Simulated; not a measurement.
C2H4F2Si, SMILES F/C=C\[SiH2]F.

The structure is a stationary point at TPSSh-D3(BJ)/def2-SVP. The structure was generated by enumeration; whether it is a known compound was not checked. One conformer was computed; it need not be the lowest.

Two levels are set side by side: PBE/def2-TZVPD and CAM-B3LYP/def2-TZVPD. Energy differences of separate SCF runs at the same geometry; the states with an electron removed or added have multiplicity 2 and 2. Differences are taken from unrounded values.

```tsv
quantity	CAM-B3LYP	PBE	PBE minus CAM-B3LYP
vertical ionisation energy (eV)	10.41	10.03	-0.38
vertical singlet–triplet gap (eV)	4.12	4.17	0.05
```
